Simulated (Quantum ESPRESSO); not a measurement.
# A self-consistent single point of TiOs (Pm-3m, 2 atoms in the cell) with Quantum ESPRESSO

Level of theory: PBEsol, GBRV 1.5 ultrasoft (PBESOL) pseudopotentials (plane waves; Quantum ESPRESSO).

Input as run:

```fortran
&control
    calculation = 'scf'
    prefix = 'scf'
    outdir = './out'
    pseudo_dir = './'
    tprnfor = .true.
    tstress = .true.
/
&system
    ibrav = 0
    nat = 2
    ntyp = 2
    ecutwfc = 50
    ecutrho = 400
    occupations = 'smearing'
    smearing = 'gauss'
    degauss = 0.0073499
/
&electrons
    conv_thr = 1e-10
    mixing_beta = 0.4
/
ATOMIC_SPECIES
Ti    47.8670  ti_pbesol_v1.4.uspp.F.UPF
Os   190.2300  os_pbesol_v1.2.uspp.F.UPF
CELL_PARAMETERS angstrom
   3.084630000     0.000000000     0.000000000
   0.000000000     3.084630000     0.000000000
   0.000000000     0.000000000     3.084630000
ATOMIC_POSITIONS angstrom
Ti    1.542315000    1.542315000    1.542315000
Os    0.000000000    0.000000000    0.000000000
K_POINTS automatic
14 14 14  0 0 0
```

Output, abridged:

```
     Message from routine setup:
     using ibrav=0 with symmetry is DISCOURAGED, use correct ibrav instead
     G-vector sticks info
     --------------------
     sticks:   dense  smooth     PW     G-vecs:    dense   smooth      PW
     Sum        1085     545    177                26865     9459    1743

     bravais-lattice index     =            0
     lattice parameter (alat)  =       5.8291  a.u.
     unit-cell volume          =     198.0641 (a.u.)^3
     number of atoms/cell      =            2
     number of atomic types    =            2
     number of electrons       =        28.00
     number of Kohn-Sham states=           18
     kinetic-energy cutoff     =      50.0000  Ry
     charge density cutoff     =     400.0000  Ry
     scf convergence threshold =      1.0E-10
     mixing beta               =       0.4000
     number of iterations used =            8  plain     mixing
     Exchange-correlation= SLA  PW   PSX  PSC
                           (   1   4  10   8   0   0   0)

     crystal axes: (cart. coord. in units of alat)
               a(1) = (   1.000000   0.000000   0.000000 )
               a(2) = (   0.000000   1.000000   0.000000 )
               a(3) = (   0.000000   0.000000   1.000000 )

     reciprocal axes: (cart. coord. in units 2 pi/alat)
               b(1) = (  1.000000  0.000000  0.000000 )
               b(2) = (  0.000000  1.000000  0.000000 )
               b(3) = (  0.000000  0.000000  1.000000 )

     ./ti_pbesol_v1.4.uspp.F.UPF
     Pseudo is Ultrasoft + core correction, Zval = 12.0
     Using radial grid of  851 points,  6 beta functions with:
     Q(r) pseudized with  6 coefficients,  rinner =    1.000   1.000   1.000
                                                       1.000   1.000

     ./os_pbesol_v1.2.uspp.F.UPF
     Pseudo is Ultrasoft + core correction, Zval = 16.0
     Using radial grid of  983 points,  8 beta functions with:
     Q(r) pseudized with  8 coefficients,  rinner =    1.150   1.150   1.150
                                                       1.150   1.150   1.150
                                                       1.150

     atomic species   valence    mass     pseudopotential
     Ti               12.00    47.86700     Ti( 1.00)
     Os               16.00   190.23000     Os( 1.00)

     48 Sym. Ops., with inversion, found

   Cartesian axes

     site n.     atom                  positions (alat units)
         1        Ti     tau(   1) = (   0.5000000   0.5000000   0.5000000  )
         2        Os     tau(   2) = (   0.0000000   0.0000000   0.0000000  )

     number of k points=   120  Gaussian smearing, width (Ry)=  0.0073

     Number of k-points >= 100: set verbosity='high' to print them.

     Dense  grid:    26865 G-vectors     FFT dimensions: (  40,  40,  40)

     Smooth grid:     9459 G-vectors     FFT dimensions: (  27,  27,  27)

     Initial potential from superposition of free atoms

     starting charge      26.4999, renormalised to      28.0000

     negative rho (up, down):  1.369E-01 0.000E+00

     Self-consistent Calculation

     iteration #  1     ecut=    50.00 Ry     beta= 0.40
     Davidson diagonalization with overlap
     ethr =  1.00E-02,  avg # of iterations =  2.0

     negative rho (up, down):  1.427E-01 0.000E+00

     total energy              =    -317.19509240 Ry
     estimated scf accuracy    <       1.88066452 Ry

     iteration #  2     ecut=    50.00 Ry     beta= 0.40
     Davidson diagonalization with overlap
     ethr =  6.72E-03,  avg # of iterations =  3.2

     negative rho (up, down):  1.340E-01 0.000E+00

     total energy              =    -317.57080019 Ry
     estimated scf accuracy    <       2.33789011 Ry

     iteration #  3     ecut=    50.00 Ry     beta= 0.40
     Davidson diagonalization with overlap
     ethr =  6.72E-03,  avg # of iterations =  1.9

     negative rho (up, down):  1.297E-01 0.000E+00

     total energy              =    -317.75062657 Ry
     estimated scf accuracy    <       0.09414774 Ry

   [... 10 blocks of this kind left out ...]

     iteration # 14     ecut=    50.00 Ry     beta= 0.40
     Davidson diagonalization with overlap
     ethr =  3.41E-10,  avg # of iterations =  1.5

     negative rho (up, down):  1.289E-01 0.000E+00

     total energy              =    -317.81940129 Ry
     estimated scf accuracy    <       0.00000011 Ry

     iteration # 15     ecut=    50.00 Ry     beta= 0.40
     Davidson diagonalization with overlap
     ethr =  3.41E-10,  avg # of iterations =  2.6

     negative rho (up, down):  1.289E-01 0.000E+00

     End of self-consistent calculation

     Number of k-points >= 100: set verbosity='high' to print the bands.

     the Fermi energy is    20.2537 ev

!    total energy              =    -317.81940131 Ry
     estimated scf accuracy    <          3.0E-11 Ry
     smearing contrib. (-TS)   =      -0.00015024 Ry
     internal energy E=F+TS    =    -317.81925107 Ry

     The total energy is F=E-TS. E is the sum of the following terms:
     one-electron contribution =     -60.84183387 Ry
     hartree contribution      =      45.72507678 Ry
     xc contribution           =     -55.17526938 Ry
     ewald contribution        =    -247.52722460 Ry

     convergence has been achieved in  15 iterations

     negative rho (up, down):  1.289E-01 0.000E+00

     Forces acting on atoms (cartesian axes, Ry/au):

     atom    1 type  1   force =     0.00000000    0.00000000    0.00000000
     atom    2 type  2   force =     0.00000000    0.00000000    0.00000000

     Total force =     0.000000     Total SCF correction =     0.000000

     negative rho (up, down):  1.289E-01 0.000E+00
          total   stress  (Ry/bohr**3)                   (kbar)     P=      -58.59
  -0.00039827   0.00000000   0.00000000          -58.59        0.00        0.00
   0.00000000  -0.00039827   0.00000000            0.00      -58.59        0.00
   0.00000000   0.00000000  -0.00039827            0.00        0.00      -58.59

   JOB DONE.
```

The run converged in 15 iterations.

The starting cell comes from a database of computed structures (which also holds hypothetical and non-ambient phases and stackings), without a prior relaxation at this level. Spin polarisation is off. With a pressure of about -6 GPa the cell is away from its equilibrium volume at this level.

Cost on one core of a shared machine: roughly 2 min.
